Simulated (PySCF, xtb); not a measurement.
NiO₂, SMILES [O]=[Ni]=[O], multiplicity 1.

xtb with GFN2-xTB at its own geometry gives an orbital gap of 1.55 eV and a dipole moment of 0.00 D.

Geometry: B3LYP-D3(BJ)/def2-TZVP. The geometry has at least one imaginary mode, so it is a saddle point at that level. The spin state was assumed, not searched.

Task: What does PBE/def2-TZVPD (PySCF) give? (The exact figures need the calculation; the answer reports its results.)

Result: gap 0.48 eV (levels -7.32 and -6.85 eV), dipole 0.00 D.
